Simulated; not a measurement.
Cartesian coordinates (Å):
```xyz
10

B      1.9104     0.7736    -0.4175
S      0.0275    -0.7772     0.4984
C     -1.6850    -0.3122     0.2850
O      0.5672     0.5636    -0.3378
O      0.2356    -1.9403    -0.3537
H      2.2613     1.7124    -1.0534
H      2.6605     0.0397     0.1455
H     -1.8708    -0.2514    -0.7857
H     -2.2827    -1.1007     0.7381
H     -1.8650     0.6424     0.7750
```
Charge 0, spin multiplicity 1.

The numbers are results of frozen-core CCSD(T)/cc-pVTZ // M06-2X/def2-TZVP, not measurements.

```yaml
HF energy: -612.80248 Ha
MP2 correlation energy: -0.93558 Ha
```

Question: Estimate the CCSD correlation energy, the (T) correction, the total energy and the T1 diagnostic.

Answer: 
CCSD correlation energy: -0.96558 Ha
(T) correction: -0.04150 Ha
CCSD(T) total energy: -613.80956 Ha
T1 diagnostic: 0.017
